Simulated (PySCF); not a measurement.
A self-consistent single point of Li (Im-3m, 1 atom in the cell) with PySCF.

Level of theory: PBE, Gaussian basis gth-dzvp-molopt-sr, GTH pseudopotentials gth-pbe, FFT density fitting with multigrid in PySCF.

The change in words: lattice scaled by 0.98. Reference geometry:
```yaml
crystal:
  lattice:
    - [-1.74500, 1.74500, 1.74500]
    - [1.74500, -1.74500, 1.74500]
    - [1.74500, 1.74500, -1.74500]
  atoms:
    - { symbol: Li, position: [0.00000, 0.00000, 0.00000] }
```

Reference input (self-consistent single point, DFT PBE, Gaussian basis gth-dzvp-molopt-sr, GTH pseudopotentials gth-pbe, FFT density fitting with multigrid): cell.basis = gth-dzvp-molopt-sr; cell.pseudo = gth-pbe; cell.ke_cutoff = 140 Ha; cell.spin = 1; make_kpts mesh = 11 11 11; mf.xc = pbe,pbe; smearing.sigma = 0.00499791 Ha; smearing.method = gauss; cell.precision = 1e-06; solver class = KUKS; density fitting = multigrid_numint; mf.conv_tol = 1e-08 Ha. This run's input differs from it in these lines:

```diff
@@ -4,5 +4,5 @@
 cell = gto.Cell()
-cell.a = np.array([[-3.29757209, 3.29757209, 3.29757209],
-              [3.29757209, -3.29757209, 3.29757209],
-              [3.29757209, 3.29757209, -3.29757209]])
+cell.a = np.array([[-3.23162065, 3.23162065, 3.23162065],
+              [3.23162065, -3.23162065, 3.23162065],
+              [3.23162065, 3.23162065, -3.23162065]])
 cell.atom = '''
```

Output (repeated stretches shortened):

```
init E= -7.54650909019293
    sigma = 0.00499791  Optimized mu = 0.0386000362532  entropy = 0.0287065148453
nelec by numeric integration = [1.5 1.5]
    Total E(T) = -7.4708089644656  Free energy = -7.47095243704321  E0 = -7.4708807007544
cycle= 1 E= -7.4708089644656  delta_E= 0.0757  |g|= 0.112  |ddm|= 36.6
    sigma = 0.00499791  Optimized mu = 0.0382713364388  entropy = 0.0287210469141
nelec by numeric integration = [1.5 1.5]
    Total E(T) = -7.47081055088966  Free energy = -7.47095409609724  E0 = -7.47088232349345
cycle= 2 E= -7.47081055088966  delta_E= -1.59e-06  |g|= 0.0514  |ddm|= 0.687
   [... lines left out ...]
cycle= 4 E= -7.47081090230763  delta_E= 3.02e-10  |g|= 0.000404  |ddm|= 0.0622
    sigma = 0.00499791  Optimized mu = 0.0379588754704  entropy = 0.0287372413893
nelec by numeric integration = [1.5 1.5]
    Total E(T) = -7.47081090264776  Free energy = -7.47095452879388  E0 = -7.47088271572082
cycle= 5 E= -7.47081090264776  delta_E= -3.4e-10  |g|= 6.07e-08  |ddm|= 0.00523
    sigma = 0.00499791  Optimized mu = 0.0379588750987  entropy = 0.028737241425
nelec by numeric integration = [1.5 1.5]
    Total E(T) = -7.47081090264759  Free energy = -7.47095452879388  E0 = -7.47088271572073
Extra cycle  E= -7.47081090264759  delta_E= 1.76e-13  |g|= 4.14e-09  |ddm|= 4.47e-07
converged SCF energy = -7.47081090264759
electrons per cell = 3.000000
highest filled level = 0.037682 Ha, lowest empty level = 0.044270 Ha
Mulliken spin moments: [-0.]
```

The run converged in 5 iterations. Against the reference run the free energy falls by 2.0 meV/atom.

The starting cell has typed, rounded lattice constants, without a prior relaxation at this level. For this run, on top of that: lattice scaled by 0.98. Values carry the incompleteness of an atom-centred basis.

Cost on one core of a shared machine: roughly 7 min.
